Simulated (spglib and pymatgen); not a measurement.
The cell below is in an arbitrary setting: basis, origin, orientation and order of atoms are not standard.

```yaml
crystal:
  lattice:
    - [16.21639, 7.77088, 6.56287]
    - [-1.76449, -0.24187, 3.48132]
    - [-11.38078, -6.47271, -1.82554]
  atoms:
    - { symbol: Nd, position: [0.34314, 0.22507, 0.55995] }
    - { symbol: O, position: [0.34314, 0.04285, 0.74217] }
    - { symbol: O, position: [0.34314, 0.85864, 0.42638] }
    - { symbol: O, position: [0.34314, 0.35864, 0.92638] }
    - { symbol: O, position: [0.34314, 0.70147, 0.08355] }
    - { symbol: Sr, position: [0.34314, 0.51327, 0.27175] }
    - { symbol: V, position: [0.34314, 0.86990, 0.91512] }
```

Task: Find the space group, the conventional cell and the occupied Wyckoff positions.

Result: Tetragonal, point group 4mm, Pearson symbol tI14; the primitive cell holds 7 atoms. Sites, in one of the equivalent choices of origin:

Space group I4mm (No. 107); a = b = 3.910 Å, c = 12.628 Å, α = β = γ = 90.00°

```csv
atom,site,symmetry,x,y,z
Sr,2a,4mm,0.0000,0.0000,0.6462
Nd,2a,4mm,0.0000,0.0000,0.3580
V,2a,4mm,0.0000,0.0000,0.0028
O,4b,2mm.,0.0000,0.5000,0.4915
O,2a,4mm,0.0000,0.0000,0.8344
O,2a,4mm,0.0000,0.0000,0.1757
```

Structure: Materials Project mp-1217977, relaxed with DFT. By spglib and pymatgen, symprec 0.01 Å.
